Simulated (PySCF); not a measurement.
Gas-phase reaction: 6 HBr + 2 B = 2 BBr3 + 3 H2

Computed with PySCF and rigid-rotor harmonic-oscillator thermochemistry at 1 bar. † marks an energy on the PBE0/def2-TZVP geometry and frequencies. CCSD(T) freezes the core. Open shells (unrestricted): B (multiplicity 2, electronic degeneracy 6); the rest are closed-shell singlets. Spin-orbit splitting is ignored; it lowers the true energy and changes the entropy of B. Br: all electrons, no relativistic terms. CCSD(T) isn't extrapolated to the basis-set limit; its ΔH°(298 K) is -1284.0 kJ in def2-SVP and -1293.2 kJ in def2-TZVPP. The harmonic model lacks anharmonicity and excited electronic states, which grow with temperature; levels with a mode under 35 cm⁻¹ are left out.

ΔH° and ΔS° at 298 K: BLYP/def2-TZVP† -1297 kJ, -459 J/K; CCSD(T)/def2-TZVPP† -1293 kJ, -459 J/K; PBE0/def2-QZVP† -1359 kJ, -459 J/K; LDA/def2-TZVP† -1537 kJ, -459 J/K.

Question: With the heat capacities included, give log10 K (1 bar) at 600, 1600, 1800, 2000, 2500 K from BLYP/def2-TZVP†, CCSD(T)/def2-TZVPP†, PBE0/def2-QZVP†, LDA/def2-TZVP†.

Answer: 
| T (K) | BLYP/def2-TZVP† | CCSD(T)/def2-TZVPP† | PBE0/def2-QZVP† | LDA/def2-TZVP† |
|---|---|---|---|---|
| 600 | 89.1 | 88.8 | 94.5 | 110.0 |
| 1600 | 19.2 | 19.0 | 21.2 | 27.0 |
| 1800 | 14.6 | 14.4 | 16.3 | 21.5 |
| 2000 | 10.9 | 10.8 | 12.5 | 17.1 |
| 2500 | 4.2 | 4.2 | 5.5 | 9.3 |
